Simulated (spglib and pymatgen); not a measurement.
## CrH$_{18}$I$_{7}$N$_{6}$: one structure

```cif
data_H36Cr2I14N12
_chemical_formula_sum 'Cr2 H36 I14 N12'
_space_group_name_H-M_alt 'C2/m'
_space_group_IT_number 12
_space_group_name_Hall '-C 2y'
_cell_length_a 15.94338
_cell_length_b 8.09887
_cell_length_c 10.04119
_cell_angle_alpha 90.000
_cell_angle_beta 122.910
_cell_angle_gamma 90.000
loop_
_atom_site_label
_atom_site_type_symbol
_atom_site_symmetry_multiplicity
_atom_site_Wyckoff_symbol
_atom_site_fract_x
_atom_site_fract_y
_atom_site_fract_z
_atom_site_occupancy
Cr1 Cr 2 d 0.00000 0.50000 0.50000 1
H1 H 8 j 0.41220 0.14140 0.21290 1
H2 H 8 j 0.01870 0.26260 0.33220 1
H3 H 8 j 0.33640 0.10100 0.49050 1
H4 H 8 j 0.07950 0.22040 0.66080 1
H5 H 4 i 0.30120 0.00000 0.32560 1
I1 I 4 i 0.16350 0.00000 0.54600 1
I2 I 4 i 0.10260 0.50000 0.12930 1
I3 I 2 a 0.00000 0.00000 0.00000 1
I4 I 4 i 0.18730 0.00000 0.00890 1
N1 N 8 j 0.45850 0.18350 0.32730 1
N2 N 4 i 0.35320 0.00000 0.44650 1
```

### Question
Compute the powder pattern for neutron radiation (λ = 1.5401 Å).

### Answer
Simulated powder pattern, neutron, λ = 1.5401 Å (kinematic, ideal powder, no thermal factors, coherent scattering alone; the 30 strongest lines at most, above 1 %, up to 2θ = 90°):

| 2θ (°) | I/Imax (%) | hkl |
|---|---|---|
| 17.74 | 48 | (-2 0 2) |
| 18.70 | 51 | (111) |
| 21.05 | 54 | (002) |
| 21.92 | 100 | (020) |
| 22.46 | 99 | (-3 1 2) |
| 22.73 | 44 | (310) |
| 30.58 | 58 | (022) |
| 44.38 | 95 | (-1 3 3) |
| 45.86 | 52 | (-6 2 4) |
| 46.60 | 75 | (-6 0 5) |
| 49.38 | 63 | (-8 0 1) |
| 49.63 | 47 | (-3 3 4) |
| 49.75 | 77 | (133) |
| 49.91 | 56 | (042) |
| 52.95 | 41 | (-8 2 4)+(-2 4 3) |
| 53.27 | 43 | (531) |
| 55.91 | 61 | (043) |
| 57.07 | 70 | (-8 2 5) |
| 60.95 | 77 | (622) |
| 65.40 | 50 | (731) |
| 68.70 | 38 | (-10 2 1) |
| 69.32 | 48 | (352) |
| 69.43 | 64 | (-6 2 7) |
| 69.57 | 50 | (060) |
| 74.42 | 52 | (642) |
| 76.38 | 50 | (-12 2 3)+(353) |
| 77.87 | 48 | (262) |
| 78.05 | 41 | (10 0 1) |
| 79.42 | 75 | (-10 0 8) |
| 84.04 | 42 | (263) |

Coordinates from mp-758907 of the Materials Project (computed, not measured). By spglib and pymatgen, symprec 0.01 Å.
